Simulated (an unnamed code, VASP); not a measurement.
# H3C4 (armchair C ribbon N=4 H/H2 edges) in two plane-wave programs, part 2 of 2

Wanted: the spread between two codes on one cell, functional and k mesh. Of the first pair: The structure shown is the start of the unnamed-code relaxation below; VASP solves that cell, so the two are compared at the walk's first step.

VASP 6.6.1 and the unnamed code.

So far: The structure; the unnamed code: relaxation, PBE.

## Step 3: VASP: single point, PBE, start cell, pair 1

Level of this step: PBE, zero-moment start; plane waves and PAW (C, H) (VASP).

The same cell, functional, mesh and smearing now go to VASP, with its own data sets.

Lines of VASP's logs that name or quote its potential files are left out.

File INCAR:

```
SYSTEM = H3C4
PREC = Accurate
ENCUT = 520
EDIFF = 1E-06
NELM = 200
ISMEAR = -1
SIGMA = 0.05
LREAL = .FALSE.
ALGO = Normal
GGA = PE
NBANDS = 40
ISPIN = 2
MAGMOM = 0 -0 0 -0 -0 0 -0 0 -0 -0 -0 -0 -0 -0
LORBIT = 11
LWAVE = .FALSE.
LCHARG = .FALSE.
ISIF = 2
LASPH = .TRUE.
GGA_COMPAT = .FALSE.
KPAR = 4
```

File POSCAR:

```
H3C4
1.0
   12.1870000000      0.0000000000      0.0000000000
    0.0000000000      8.7600000000      0.0000000000
    0.0000000000      0.0000000000      4.2600000000
C H
8 6
Direct
    0.3632269632      0.5000000000      0.0000000000
    0.5650413555      0.5000000000      0.0000000000
    0.3632269632      0.5000000000      0.3333333333
    0.5650413555      0.5000000000      0.3333333333
    0.4641341594      0.5000000000      0.5000000000
    0.6659485517      0.5000000000      0.5000000000
    0.4641341594      0.5000000000      0.8333333333
    0.6659485517      0.5000000000      0.8333333333
    0.7128491015      0.6004566210      0.4225352113
    0.7128491015      0.3995433790      0.4225352113
    0.2871912694      0.5000000000      0.4589201878
    0.2871912694      0.5000000000      0.8744131455
    0.7128491015      0.6004566210      0.9107981221
    0.7128491015      0.3995433790      0.9107981221
```

File KPOINTS:

```
Automatic mesh
0
Gamma
1 1 19
0 0 0
```

Potentials, in the order of the species: C and H (PBE family, release 64).

On the command line:

```bash
$ mpirun -np 4 vasp_std
```

Numbers of over 12 decimals in the logs are rounded to 6 here.

The program printed:

```text
[banner, memory and clock lines left out]
running    4 mpi-ranks, on    1 nodes
 distrk:  each k-point on    1 cores,    4 groups
 distr:  one band on    1 cores,    1 groups

 POSCAR found type information on POSCAR C H
 POSCAR found :  2 types and      14 ions
 LDA part: xc-table for (Slater+PW92), standard interpolation
 POSCAR, INCAR and KPOINTS ok, starting setup
 FFT: planning ... GRIDC
 FFT: planning ... GRID_SOFT
 FFT: planning ... GRID
 WAVECAR not read
 entering main loop
       N       E                     dE             d eps       ncg     rms          rms(c)
DAV:   1     0.262106757898E+03    0.26211E+03   -0.13366E+04  1624   0.699E+02
DAV:   2    -0.552868820378E+02   -0.31739E+03   -0.29512E+03  2272   0.174E+02
DAV:   3    -0.101817763086E+03   -0.46531E+02   -0.46225E+02  2136   0.691E+01
DAV:   4    -0.103115563499E+03   -0.12978E+01   -0.12940E+01  2176   0.147E+01
DAV:   5    -0.103147322281E+03   -0.31759E-01   -0.31744E-01  2272   0.217E+00    0.156E+01
DAV:   6    -0.960119565240E+02    0.71354E+01   -0.73534E+00  2056   0.997E+00    0.862E+00
DAV:   7    -0.939272149807E+02    0.20847E+01   -0.52975E+00  2128   0.809E+00    0.343E+00
DAV:   8    -0.937214544557E+02    0.20576E+00   -0.39894E-01  2160   0.268E+00    0.596E-01
DAV:   9    -0.936932877691E+02    0.28167E-01   -0.65640E-02  2032   0.102E+00    0.384E-01
DAV:  10    -0.936811086768E+02    0.12179E-01   -0.18733E-02  1944   0.568E-01    0.208E-01
DAV:  11    -0.936784549839E+02    0.26537E-02   -0.29908E-03  1888   0.282E-01    0.166E-01
DAV:  12    -0.936807902234E+02   -0.23352E-02   -0.31958E-03  1816   0.276E-01    0.124E-01
DAV:  13    -0.936842254260E+02   -0.34352E-02   -0.24257E-03  1808   0.198E-01    0.519E-02
DAV:  14    -0.936880941511E+02   -0.38687E-02   -0.45447E-04  1904   0.867E-02    0.277E-02
[...]
DAV:  18    -0.936920933173E+02   -0.20816E-03   -0.21946E-05  1832   0.153E-02    0.604E-03
DAV:  19    -0.936921619318E+02   -0.68615E-04   -0.11641E-05  1840   0.119E-02    0.215E-03
DAV:  20    -0.936921836138E+02   -0.21682E-04   -0.22543E-06  1872   0.588E-03    0.212E-03
DAV:  21    -0.936922048245E+02   -0.21211E-04   -0.15405E-06  1640   0.409E-03    0.120E-03
DAV:  22    -0.936922099213E+02   -0.50968E-05   -0.43601E-07  1704   0.242E-03    0.625E-04
DAV:  23    -0.936922142583E+02   -0.43370E-05   -0.24179E-07  1472   0.157E-03    0.425E-04
DAV:  24    -0.936922163868E+02   -0.21285E-05   -0.15938E-07  1424   0.109E-03    0.260E-04
DAV:  25    -0.936922166589E+02   -0.27206E-06   -0.28490E-08  1616   0.624E-04
   1 F= -.93692217E+02 E0= -.93692217E+02  d E =-.111647E-06  mag=     0.0000
```

Hardware: 4 MPI ranks of AMD EPYC 7R43 (Zen 3), shared host.

Parts of OUTCAR (step 3):

```text
ion  position               nearest neighbor table
   1  0.363  0.500  0.000-  12 1.07   7 1.42   3 1.42
   2  0.565  0.500  0.000-   7 1.42   8 1.42   4 1.42
   3  0.363  0.500  0.333-  11 1.07   5 1.42   1 1.42
   4  0.565  0.500  0.333-   5 1.42   6 1.42   2 1.42
   5  0.464  0.500  0.500-   4 1.42   3 1.42   7 1.42
   6  0.666  0.500  0.500-   9 1.10  10 1.10   4 1.42   8 1.42
   7  0.464  0.500  0.833-   2 1.42   1 1.42   5 1.42
   8  0.666  0.500  0.833-  13 1.10  14 1.10   2 1.42   6 1.42
   9  0.713  0.600  0.423-   6 1.10
  10  0.713  0.400  0.423-   6 1.10
  11  0.287  0.500  0.459-   3 1.07
  12  0.287  0.500  0.874-   1 1.07
  13  0.713  0.600  0.911-   8 1.10
  14  0.713  0.400  0.911-   8 1.10

  LATTYP: Found a simple orthorhombic cell.
 ALAT       =     4.2600000000
 B/A-ratio  =     2.0563380282
 C/A-ratio  =     2.8607981221

 Subroutine GETGRP returns: Found  4 space group operations
 (whereof  2 operations were pure point group operations)

The static configuration has the point symmetry C_1h.
 The point group associated with its full space group is C_2v.

 Found     10 irreducible k-points:

   k-points           NKPTS =     10   k-points in BZ     NKDIM =     10   number of bands    NBANDS=     40

   dimension x,y,z NGX =    96 NGY =   70 NGZ =   32
   dimension x,y,z NGXF=   192 NGYF=  140 NGZF=   64

   ENCUT  =  520.0 eV  38.22 Ry    6.18 a.u.  22.66 16.29  7.92*2*pi/ulx,y,z

   NELECT =      38.0000    total number of electrons

 k-points in reciprocal lattice and weights: Automatic mesh
   0.00000000  0.00000000  0.00000000       0.053
   0.00000000  0.00000000  0.05263158       0.105
   0.00000000  0.00000000  0.10526316       0.105
   0.00000000  0.00000000  0.15789474       0.105
   0.00000000  0.00000000  0.21052632       0.105
   0.00000000  0.00000000  0.26315789       0.105
   0.00000000  0.00000000  0.31578947       0.105
   0.00000000  0.00000000  0.36842105       0.105
   0.00000000  0.00000000  0.42105263       0.105
   0.00000000  0.00000000  0.47368421       0.105

 average (electrostatic) potential at core
       1 -56.9821       2 -57.2398       3 -56.9821       4 -57.2398       5 -57.2000
       6 -57.1684       7 -57.2000       8 -57.1684       9 -40.5457      10 -40.5457
      11 -40.6898      12 -40.6897      13 -40.5457      14 -40.5457

 E-fermi :  -1.8633

 spin component 1
 k-point     1 :       0.0000    0.0000    0.0000
  band No.  band energies     occupation
    ...
     15      -6.7100      1.00000
     16      -5.9711      1.00000
     17      -5.3926      1.00000
     18      -4.4777      1.00000
     19      -2.5770      1.00000
     20      -1.1501      0.00000
     21       0.1982      0.00000
     22       1.0527      0.00000
     23       1.1620      0.00000
     24       1.4015      0.00000
    ...

 k-point     2 :       0.0000    0.0000    0.0526
  band No.  band energies     occupation
    ...
     15      -6.7489      1.00000
     16      -5.9760      1.00000
     17      -5.4299      1.00000
     18      -4.4604      1.00000
     19      -2.7360      1.00000
     20      -0.9828      0.00000
     21       0.2195      0.00000
     22       1.0755      0.00000
     23       1.1138      0.00000
     24       1.4237      0.00000
    ...

 k-point     3 :       0.0000    0.0000    0.1053
  band No.  band energies     occupation
    ...
     15      -6.8565      1.00000
     16      -6.0035      1.00000
     17      -5.5379      1.00000
     18      -4.4140      1.00000
     19      -3.0845      1.00000
     20      -0.6087      0.00000
     21       0.2834      0.00000
     22       0.9885      0.00000
     23       1.1433      0.00000
     24       1.4903      0.00000
    ...

 k-point     4 :       0.0000    0.0000    0.1579
  band No.  band energies     occupation
    ...
     15      -7.0045      1.00000
     16      -6.0820      1.00000
     17      -5.7054      1.00000
     18      -4.3554      1.00000
     19      -3.4811      1.00000
     20      -0.1638      0.00000
     21       0.3901      0.00000
     22       0.8101      0.00000
     23       1.2556      0.00000
     24       1.6010      0.00000
    ...

 k-point     5 :       0.0000    0.0000    0.2105
  band No.  band energies     occupation
    ...
     15      -7.1337      1.00000
     16      -6.2371      1.00000
     17      -5.9181      1.00000
     18      -4.3388      1.00000
     19      -3.8321      1.00000
     20       0.2986      0.00000
     21       0.5399      0.00000
     22       0.5990      0.00000
     23       1.4111      0.00000
     24       1.7557      0.00000
    ...

 k-point     6 :       0.0000    0.0000    0.2632
  band No.  band energies     occupation
    ...
     15      -7.1500      1.00000
     16      -6.4782      1.00000
     17      -6.1649      1.00000
     18      -4.5292      1.00000
     19      -3.9630      1.00000
     20       0.3764      0.00000
     21       0.7329      0.00000
     22       0.7577      0.00000
     23       1.6088      0.00000
     24       1.9541      0.00000
    ...

  Total        6.4090067     -0.3240300     10.9165981      0.0000000      0.0000000      0.0000000
  in kB       22.5782767     -1.1415245     38.4580613      0.0000000      0.0000000      0.0000000
  external PRESSURE =      19.9649378 kB  Pullay stress =       0.0000000 kB

  energy-cutoff  :      520.00
  volume of cell :      454.79
      direct lattice vectors                 reciprocal lattice vectors
    12.187000000  0.000000000  0.000000000     0.082054648  0.000000000  0.000000000
     0.000000000  8.760000000  0.000000000     0.000000000  0.114155251  0.000000000
     0.000000000  0.000000000  4.260000000     0.000000000  0.000000000  0.234741784

 POSITION                                       TOTAL-FORCE (eV/Angst)
 -----------------------------------------------------------------------------------
      4.42665      4.38000      0.00000         1.186880      0.000000      1.928357
      6.88616      4.38000      0.00000        -3.009218      0.000000      1.707116
      4.42665      4.38000      1.42000         1.186880      0.000000     -1.928357
      6.88616      4.38000      1.42000        -3.009218      0.000000     -1.707116
      5.65640      4.38000      2.13000        -0.424822      0.000000     -1.799013
      8.11591      4.38000      2.13000         2.129085      0.000000     -2.659506
      5.65640      4.38000      3.55000        -0.424822      0.000000      1.799013
      8.11591      4.38000      3.55000         2.129085      0.000000      2.659506
      8.68749      5.26000      1.80000         0.333897     -0.063152     -0.407192
      8.68749      3.50000      1.80000         0.333897      0.063152     -0.407192
      3.50000      4.38000      1.95500        -0.549718      0.000000      0.089112
      3.50000      4.38000      3.72500        -0.549718      0.000000     -0.089112
      8.68749      5.26000      3.88000         0.333897     -0.063152      0.407192
      8.68749      3.50000      3.88000         0.333897      0.063152      0.407192
 -----------------------------------------------------------------------------------
    total drift:                                0.000004      0.000000      0.000029

  FREE ENERGIE OF THE ION-ELECTRON SYSTEM (eV)
  ---------------------------------------------------
  free  energy   TOTEN  =       -93.6922166589 eV

  energy  without entropy=      -93.6922165472  energy(sigma->0) =      -93.69221660

 total charge
# of ion       s       p       d       tot
------------------------------------------
    1        0.863   1.756   0.000   2.619
    2        0.868   1.796   0.000   2.664
    3        0.863   1.756   0.000   2.619
    4        0.868   1.796   0.000   2.664
    5        0.865   1.790   0.000   2.655
    6        0.857   1.897   0.000   2.755
    7        0.865   1.790   0.000   2.655
    8        0.857   1.897   0.000   2.755
    9        0.649   0.044   0.000   0.692
   10        0.649   0.044   0.000   0.692
   11        0.666   0.051   0.000   0.718
   12        0.666   0.051   0.000   0.718
   13        0.649   0.044   0.000   0.692
   14        0.649   0.044   0.000   0.692
--------------------------------------------------
tot         10.834  14.757   0.000  25.591

 magnetization (x)
# of ion       s       p       d       tot
------------------------------------------
    1       -0.000  -0.000   0.000  -0.000
    2       -0.000   0.000   0.000   0.000
    3       -0.000  -0.000   0.000  -0.000
    4       -0.000   0.000   0.000   0.000
    5       -0.000  -0.000   0.000  -0.000
    6        0.000  -0.000   0.000  -0.000
    7       -0.000  -0.000   0.000  -0.000
    8        0.000  -0.000   0.000  -0.000
    9        0.000  -0.000   0.000   0.000
   10        0.000  -0.000   0.000   0.000
   11       -0.000  -0.000   0.000  -0.000
   12       -0.000  -0.000   0.000  -0.000
   13        0.000  -0.000   0.000   0.000
   14        0.000  -0.000   0.000   0.000
--------------------------------------------------
tot          0.000  -0.000   0.000  -0.000

[... 6 further parts left out ...]
```

## Step 4: Side by side

Known differences besides the potentials themselves: the cutoff is 420 eV in the unnamed code and 520 eV in VASP. Total energies have different zeros and are not compared.

Forces on 8 of the 14 atoms, those with the largest forces and the largest differences (eV/Å; atoms numbered as in POSCAR):

| atom | unnamed code x, y, z | VASP x, y, z |
| --- | --- | --- |
| C1 | 1.212, 0.000, 1.944 | 1.187, 0.000, 1.928 |
| C2 | -3.007, 0.000, 1.704 | -3.009, 0.000, 1.707 |
| C3 | 1.212, 0.000, -1.944 | 1.187, 0.000, -1.928 |
| C4 | -3.007, 0.000, -1.704 | -3.009, 0.000, -1.707 |
| C5 | -0.426, 0.000, -1.800 | -0.425, 0.000, -1.799 |
| C6 | 2.117, 0.000, -2.652 | 2.129, 0.000, -2.660 |
| C8 | 2.117, 0.000, 2.652 | 2.129, 0.000, 2.660 |
| H10 | 0.320, 0.082, -0.398 | 0.334, 0.063, -0.407 |

The forces differ by 11 meV/Å r.m.s., which is 0.9 % of the r.m.s. force of 1.253 eV/Å (both taken over all components). Moments aren't recorded for both runs of this pair, so they may hold unlike magnetic states.

## Step 5: unnamed code: relaxation, PBE

This run makes the geometry at which the two programs are then compared. The cell compared in this pair holds 464.22 Å³, against 454.79 Å³ for the pair before.

The structure compared here is the end of the unnamed-code relaxation.

This is the run of step 2 again, met here at its other cell.

## Step 6: VASP: single point, PBE, cell relaxed in part, pair 2

The same cell, functional, mesh and smearing now go to VASP, with its own data sets.

INCAR, as its differences from that of step 3:

```diff
@@ -2,3 +2,3 @@
 PREC = Accurate
-ENCUT = 520
+ENCUT = 600
 EDIFF = 1E-06
```

File POSCAR:

```
H3C4
1.0
   12.1870000000      0.0000000000      0.0000000000
    0.0000000000      8.7600000000      0.0000000000
    0.0000000000      0.0000000000      4.3483559958
C H
8 6
Direct
    0.3629004592      0.5000000000      0.0074162632
    0.5600926441      0.5000000000      0.0044319140
    0.3629004592      0.5000000000      0.3259170701
    0.5600926441      0.5000000000      0.3289014193
    0.4610444893      0.5000000000      0.4965760744
    0.6694935491      0.5000000000      0.4901014221
    0.4610444893      0.5000000000      0.8367572589
    0.6694935491      0.5000000000      0.8432319113
    0.7168501378      0.5991271549      0.4079581329
    0.7168501378      0.4008728451      0.4079581329
    0.2840092076      0.5000000000      0.4433172851
    0.2840092076      0.5000000000      0.8900160483
    0.7168501378      0.5991271549      0.9253752004
    0.7168501378      0.4008728451      0.9253752004
```

KPOINTS is that of step 3.

On the command line:

```bash
$ mpirun -np 4 vasp_std
```

The program printed:

```text
[... set-up lines as in an earlier step ...]
 entering main loop
       N       E                     dE             d eps       ncg     rms          rms(c)
DAV:   1     0.273367475587E+03    0.27337E+03   -0.13897E+04  1608   0.773E+02
DAV:   2    -0.525798816734E+02   -0.32595E+03   -0.30286E+03  2368   0.174E+02
DAV:   3    -0.101625553946E+03   -0.49046E+02   -0.48739E+02  2160   0.712E+01
DAV:   4    -0.103017472764E+03   -0.13919E+01   -0.13881E+01  2152   0.152E+01
[...]
DAV:  23    -0.944120616412E+02   -0.40377E-05   -0.28775E-07  1560   0.157E-03    0.426E-04
DAV:  24    -0.944120636534E+02   -0.20122E-05   -0.11292E-07  1512   0.972E-04    0.239E-04
DAV:  25    -0.944120641580E+02   -0.50455E-06   -0.47270E-08  1600   0.652E-04
   1 F= -.94412064E+02 E0= -.94412064E+02  d E =-.257662E-08  mag=     0.0000
```

OUTCAR, selected parts (step 6):

```text
  Total        0.0101381     -0.1046266      0.1632103      0.0000000      0.0000000      0.0000000
  in kB        0.0349897     -0.3610995      0.5632902      0.0000000      0.0000000      0.0000000
  external PRESSURE =       0.0790601 kB  Pullay stress =       0.0000000 kB

 POSITION                                       TOTAL-FORCE (eV/Angst)
 -----------------------------------------------------------------------------------
      4.42267      4.38000      0.03225        -0.030443      0.000000     -0.016145
      6.82585      4.38000      0.01927         0.007899      0.000000     -0.014567
      4.42267      4.38000      1.41720        -0.030443      0.000000      0.016145
      6.82585      4.38000      1.43018         0.007899      0.000000      0.014567
      5.61875      4.38000      2.15929         0.005375      0.000000      0.012660
      8.15912      4.38000      2.13114         0.008469      0.000000      0.000114
      5.61875      4.38000      3.63852         0.005375      0.000000     -0.012660
      8.15912      4.38000      3.66667         0.008469      0.000000     -0.000114
      8.73625      5.24835      1.77395         0.009095      0.015941     -0.006045
      8.73625      3.51165      1.77395         0.009095     -0.015941     -0.006045
      3.46122      4.38000      1.92770        -0.009489      0.000000      0.007129
      3.46122      4.38000      3.87011        -0.009489      0.000000     -0.007129
      8.73625      5.24835      4.02386         0.009095      0.015941      0.006045
      8.73625      3.51165      4.02386         0.009095     -0.015941      0.006045
 -----------------------------------------------------------------------------------
    total drift:                               -0.000191      0.000000     -0.000000

  FREE ENERGIE OF THE ION-ELECTRON SYSTEM (eV)
  ---------------------------------------------------
  free  energy   TOTEN  =       -94.4120641580 eV

  energy  without entropy=      -94.4120641554  energy(sigma->0) =      -94.41206416

 magnetization (x)
# of ion       s       p       d       tot
------------------------------------------
    1        0.000   0.000   0.000   0.000
    2        0.000  -0.000   0.000  -0.000
    3        0.000   0.000   0.000   0.000
    4        0.000  -0.000   0.000  -0.000
    5        0.000   0.000   0.000   0.000
    6       -0.000   0.000   0.000   0.000
    7        0.000   0.000   0.000   0.000
    8       -0.000   0.000   0.000   0.000
    9       -0.000  -0.000   0.000  -0.000
   10       -0.000  -0.000   0.000  -0.000
   11       -0.000  -0.000   0.000  -0.000
   12       -0.000  -0.000   0.000  -0.000
   13       -0.000  -0.000   0.000  -0.000
   14       -0.000  -0.000   0.000  -0.000
--------------------------------------------------
tot         -0.000   0.000   0.000   0.000

[... 1 part as in an earlier step ...]

[... 2 further parts left out ...]
[key lines of the parts left out:]
E-fermi :  -2.0707
```

## Step 7: Side by side

What differs besides the data sets and the points named for the pairs above, as far as they apply: the cutoff is 420 eV in the unnamed code and 600 eV in VASP; the unnamed code's pressure holds a Pulay correction, VASP's none. Total energies have different zeros and are not compared.

The two programs side by side:

| quantity | unnamed code | VASP | difference |
| --- | --- | --- | --- |
| pressure (GPa) | 0.01 | 0.01 | +0.01 |

The largest component of a force difference here is 26 meV/Å.

## Step 8: What came out

- r.m.s. force difference (single point, PBE, start cell, pair 1): 0.89 % of the r.m.s. force
- difference in pressure (single point, PBE, cell relaxed in part, pair 2): 0.0057 GPa
- r.m.s. force difference (single point, PBE, cell relaxed in part, pair 2): 12 meV/Å

What this shows: The r.m.s. force difference is 12 meV/Å (single point, PBE, cell relaxed in part, pair 2), at about the 12 meV/Å picked in this series as the mark of a large difference. Such differences can come from data sets, numerical settings and the points named under the comparisons, not from the functional's error against experiment.

[Lines on the potential files, build, host, timing and source positions are cut from VASP's logs without a mark.]

[Logs are printed without paths, hosts, clocks, repeated set-up lines and the standing remarks that a program may print on its own settings, such as how far it seeks lower states.]

[Hosts, paths, dates, database ids (printed as entryN), source tags and the programs' standing remarks are cut or masked in the printed files.]

[VASP runs that did not converge can be left out without a line of their own.]
